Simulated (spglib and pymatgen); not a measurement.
Space group Pnma (No. 62); a = 6.2885 Å, b = 3.7634 Å, c = 15.5975 Å, α = β = γ = 90.00°

```csv
atom,site,symmetry,x,y,z
K,4c,.m.,0.2225,0.2500,0.7021
Ce,4c,.m.,0.2514,0.2500,0.4381
F,4c,.m.,0.1366,0.2500,0.0370
F,4c,.m.,0.0076,0.2500,0.5596
F,4c,.m.,0.1008,0.2500,0.8628
F,4c,.m.,0.0882,0.2500,0.3053
```

**Question.** Which lines does a powder of this crystal give with Co Kα radiation (λ = 1.79026 Å)?

**Answer.** Simulated powder pattern, Co Kα, λ = 1.79026 Å (kinematic, ideal powder, no thermal factors, no anomalous dispersion; the 30 strongest lines at most, above 1 %, up to 2θ = 90°):

```json
[
 {"2θ (°)": "13.18", "d (Å)": "7.799", "I/Imax (%)": "87", "hkl": "(002)"},
 {"2θ (°)": "21.07", "d (Å)": "4.895", "I/Imax (%)": "72", "hkl": "(102)"},
 {"2θ (°)": "31.34", "d (Å)": "3.314", "I/Imax (%)": "85", "hkl": "(104)"},
 {"2θ (°)": "32.89", "d (Å)": "3.162", "I/Imax (%)": "100", "hkl": "(111)"},
 {"2θ (°)": "33.08", "d (Å)": "3.144", "I/Imax (%)": "35", "hkl": "(200)"},
 {"2θ (°)": "34.15", "d (Å)": "3.049", "I/Imax (%)": "49", "hkl": "(013)"},
 {"2θ (°)": "35.75", "d (Å)": "2.916", "I/Imax (%)": "10", "hkl": "(202)"},
 {"2θ (°)": "40.28", "d (Å)": "2.600", "I/Imax (%)": "5.7", "hkl": "(006)"},
 {"2θ (°)": "42.19", "d (Å)": "2.487", "I/Imax (%)": "7.6", "hkl": "(114)"},
 {"2θ (°)": "43.55", "d (Å)": "2.413", "I/Imax (%)": "7.7", "hkl": "(210)"},
 {"2θ (°)": "43.77", "d (Å)": "2.402", "I/Imax (%)": "31", "hkl": "(015)"},
 {"2θ (°)": "48.28", "d (Å)": "2.189", "I/Imax (%)": "74", "hkl": "(213)"},
 {"2θ (°)": "53.07", "d (Å)": "2.004", "I/Imax (%)": "6.0", "hkl": "(206)"},
 {"2θ (°)": "54.66", "d (Å)": "1.950", "I/Imax (%)": "15", "hkl": "(008)"},
 {"2θ (°)": "55.94", "d (Å)": "1.909", "I/Imax (%)": "31", "hkl": "(215)"},
 {"2θ (°)": "56.81", "d (Å)": "1.882", "I/Imax (%)": "23", "hkl": "(020)"},
 {"2θ (°)": "58.00", "d (Å)": "1.846", "I/Imax (%)": "29", "hkl": "(304)"},
 {"2θ (°)": "58.43", "d (Å)": "1.834", "I/Imax (%)": "42", "hkl": "(117)"},
 {"2θ (°)": "58.60", "d (Å)": "1.829", "I/Imax (%)": "4.2", "hkl": "(022)"},
 {"2θ (°)": "58.97", "d (Å)": "1.819", "I/Imax (%)": "30", "hkl": "(311)"},
 {"2θ (°)": "61.28", "d (Å)": "1.756", "I/Imax (%)": "8.6", "hkl": "(122)"},
 {"2θ (°)": "65.40", "d (Å)": "1.657", "I/Imax (%)": "10", "hkl": "(208)"},
 {"2θ (°)": "66.33", "d (Å)": "1.636", "I/Imax (%)": "21", "hkl": "(124)"},
 {"2θ (°)": "67.34", "d (Å)": "1.615", "I/Imax (%)": "9.6", "hkl": "(220)"},
 {"2θ (°)": "71.77", "d (Å)": "1.527", "I/Imax (%)": "8.9", "hkl": "(119)"},
 {"2θ (°)": "78.50", "d (Å)": "1.415", "I/Imax (%)": "9.6", "hkl": "(317)"},
 {"2θ (°)": "79.68", "d (Å)": "1.397", "I/Imax (%)": "11", "hkl": "(413)+(2 0 10)"},
 {"2θ (°)": "82.77", "d (Å)": "1.354", "I/Imax (%)": "9.2", "hkl": "(028)"},
 {"2θ (°)": "85.57", "d (Å)": "1.318", "I/Imax (%)": "19", "hkl": "(324)"},
 {"2θ (°)": "89.37", "d (Å)": "1.273", "I/Imax (%)": "5.6", "hkl": "(1 0 12)"}
]
```

Structure: Materials Project mp-504644, relaxed with DFT. Analysis: spglib and pymatgen, 0.01 Å.
